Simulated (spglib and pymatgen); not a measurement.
Space group P-62m (No. 189); a = 6.038 Å, b = 6.038 Å, c = 3.627 Å, α = 90.00°, β = 90.00°, γ = 120.00°

```csv
atom,site,symmetry,x,y,z
Ni,3f,m2m,0.2545,0.2545,0.0000
P,2c,-6..,0.3333,0.6667,0.0000
P,1b,-62m,0.0000,0.0000,0.5000
Pd,3g,m2m,0.5958,0.5958,0.5000
```

**Question.** Decompose the zone-centre vibrations into irreducible representations and say which are IR or Raman active.

**Answer.** Point group -6m2, 9 atoms in the primitive cell, 27 modes. Γ = 2A1' + 2A2' + 7E' + A1'' + 4A2'' + 2E''. Acoustic: E' + A2''. IR active: 6E' + 3A2''. Raman active: 2A1' + 6E' + 2E''. Silent: 2A2' + A1''. (Labels as in phonopy's character tables, standard setting.)

**Question.** State what symmetry allows for the dielectric, piezoelectric and elastic tensors.

**Answer.** 
```
Item                                                                                   Result
------------------------  -------------------------------------------------------------------
Point group                                                                              -6m2
Centre of inversion                                                                        no
Chiral (Sohncke) group                                                                     no
Spontaneous polarisation                                                            forbidden
Dielectric tensor                                       2 independent; non-zero ε11, ε22, ε33
Piezoelectric tensor                                    1 independent; non-zero d11, d12, d26
Elastic tensor            5 independent; non-zero C11, C12, C13, C22, C23, C33, C44, C55, C66
```

(Cartesian frame: a along x, b in the xy plane; Voigt indices.)

Coordinates from mp-1087499 of the Materials Project (computed, not measured). (spglib and pymatgen; tolerance 0.01 Å.)
